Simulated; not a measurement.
ClO3Re, singlet, geometry from GFN2-xTB (such geometries of metal compounds can be far from the true shape) (core potentials on Re); CAM-B3LYP/def2-SVP.

Input for the program:
Input for the program:
```yaml
crystal:
  periodic: [false, false, false]
  atoms:
    - {symbol: Re, position_ang: [0.16812656, -0.01347504, -0.11910118]}
    - {symbol: O, position_ang: [1.15972568, 1.26571270, 0.26276853]}
    - {symbol: O, position_ang: [0.90492451, -1.46700243, 0.21226182]}
    - {symbol: O, position_ang: [-0.32992847, 0.06225496, -1.70391054]}
    - {symbol: Cl, position_ang: [-1.55807447, 0.12487682, 1.10374294]}
basis:
  gaussian:
    orbitals: def2-SVP
    final_grid: {core_spheres: 10, valence_spheres: 20, degree: 41}
hamiltonian:
  xc: cam_b3lyp
```

What the program printed (banner, timings and long lists left out):

```
Functional definition: CAM-B3LYP
853 factors; integrals over basis functions are off by at most 1.1e-3 eV
219 factors; integrals over basis functions are off by at most 5.8e-5 eV
mean field evaluation 1: about -20765.5895 eV, gradient 1.0e2 eV
mean field evaluation 2: about -20672.2112 eV, gradient 2.5e2 eV
mean field evaluation 4: about -20784.8239 eV, gradient 5.0e0 eV
mean field evaluation 8: about -20785.0361 eV, gradient 2.3e-1 eV
mean field evaluation 16: about -20785.0362 eV, gradient 2.3e-4 eV
mean field -20785.03624388 eV, -763.8359933590 hartree, gradient 2.4e-5 eV, S^2 0.000000; 0 other end points of the search recorded, 0 dependent functions left out
reference -20785.03637288 eV, -763.8359980998 hartree; 28, 28 occupied and 64, 64 virtual orbitals, 853 factors
Total energy: -20785.03637288 eV, -763.8359980998 hartree
```
